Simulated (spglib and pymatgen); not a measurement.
Space group I4₁/amd, origin choice 1 (No. 141); a = b = 6.8898 Å, c = 6.0237 Å, α = β = γ = 90.00°

```json
[
 {"atom": "Y", "site": "4a", "symmetry": "-4m2", "x": "0.0000", "y": "0.0000", "z": "0.0000"},
 {"atom": "P", "site": "4b", "symmetry": "-4m2", "x": "0.0000", "y": "0.0000", "z": "0.5000"},
 {"atom": "O", "site": "16h", "symmetry": ".m.", "x": "0.3254", "y": "0.0000", "z": "0.0911"}
]
```

In the conventional cell, repeated periodically, the P atom at (0.0000, 0.0000, 0.5000) of the first cell is removed; no atom relaxes.

Question: Give the symmetry of the changed crystal and its independent sites.

Answer: Tetragonal, point group -42m (order 8, from 16), Pearson symbol tP23. Sites in one of the equivalent settings:

Space group P-4m2 (No. 115); a = 6.8898 Å, b = 6.8898 Å, c = 6.0237 Å, α = 90.00°, β = 90.00°, γ = 90.00°

| atom | site | symmetry | x | y | z |
|---|---|---|---|---|---|
| Y | 1a | -4m2 | 0.0000 | 0.0000 | 0.0000 |
| Y | 2g | 2mm. | 0.0000 | 0.5000 | 0.2500 |
| P | 2g | 2mm. | 0.5000 | 0.0000 | 0.2500 |
| O | 4k | .m. | 0.3254 | 0.5000 | 0.1589 |
| O | 4j | .m. | 0.3254 | 0.0000 | 0.0911 |
| O | 4j | .m. | 0.0000 | 0.1746 | 0.3411 |
| O | 4k | .m. | 0.5000 | 0.1746 | 0.4089 |
| Y | 1c | -4m2 | 0.5000 | 0.5000 | 0.5000 |
| P | 1b | -4m2 | 0.5000 | 0.5000 | 0.0000 |

The structure is the DFT-relaxed one (GGA, GGA+U or r2SCAN) of Materials Project entry mp-5132. By spglib and pymatgen, symprec 0.01 Å.
